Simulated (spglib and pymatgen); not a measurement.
# Er$_{3}$Ni$_{19}$B$_{10}$: a form to analyse

```cif
data_B20Er6Ni38
_chemical_formula_sum 'Er6 Ni38 B20'
_space_group_name_H-M_alt 'C2/m'
_space_group_IT_number 12
_space_group_name_Hall '-C 2y'
_cell_length_a 13.10531
_cell_length_b 8.66871
_cell_length_c 5.75222
_cell_angle_alpha 90.000
_cell_angle_beta 91.311
_cell_angle_gamma 90.000
loop_
_atom_site_label
_atom_site_type_symbol
_atom_site_symmetry_multiplicity
_atom_site_Wyckoff_symbol
_atom_site_fract_x
_atom_site_fract_y
_atom_site_fract_z
_atom_site_occupancy
Er1 Er 2 a 0.00000 0.00000 0.00000 1
Er2 Er 4 i 0.37460 0.00000 0.61600 1
Ni1 Ni 2 c 0.50000 0.50000 0.50000 1
Ni2 Ni 4 i 0.37780 0.00000 0.12830 1
Ni3 Ni 4 i 0.16250 0.00000 0.70360 1
Ni4 Ni 4 i 0.18190 0.00000 0.27060 1
Ni5 Ni 8 j 0.28090 0.23600 0.30260 1
Ni6 Ni 8 j 0.12730 0.24930 0.07330 1
Ni7 Ni 8 j 0.02980 0.25980 0.69830 1
B1 B 4 g 0.00000 0.38460 0.00000 1
B2 B 8 j 0.25390 0.39630 0.02530 1
B3 B 8 j 0.11790 0.18300 0.43040 1
```

Task: Which lines does a powder of this crystal give with Fe Kα radiation (λ = 1.93735 Å)?

Result: Simulated powder pattern, Fe Kα, λ = 1.93735 Å (kinematic, ideal powder, no thermal factors, no anomalous dispersion; the 30 strongest lines at most, above 1 %, up to 2θ = 90°):

```
2θ (°)  I/Imax (%)                hkl
------  ----------  -----------------
25.01           24              (111)
28.76           27              (310)
36.69           19           (-2 2 1)
42.32           26           (-1 1 2)
43.52           21              (420)
43.55           14              (202)
45.06           15              (131)
45.44           51              (510)
47.40           11              (330)
47.70           35           (-4 2 1)
48.40           42              (421)
48.97           61           (-3 1 2)
50.66           11           (-2 2 2)
51.33           96              (222)
53.10          100              (040)
56.18          9.7           (-6 0 1)
57.12           13              (601)
57.34           13           (-1 3 2)
59.51           28           (-4 2 2)
59.57          9.4              (620)
59.87           36              (530)
60.71           18              (003)
60.72           28              (422)
62.40           12              (512)
62.83           44  (-3 3 2)+(-6 2 1)
63.71           11        (621)+(332)
72.52           11              (800)
81.76          9.1              (641)
84.85           12              (043)
86.73           14     (-3 5 2)+(260)
```

Structure: Materials Project mp-1201895, relaxed with DFT. Analysis: spglib and pymatgen, 0.01 Å.
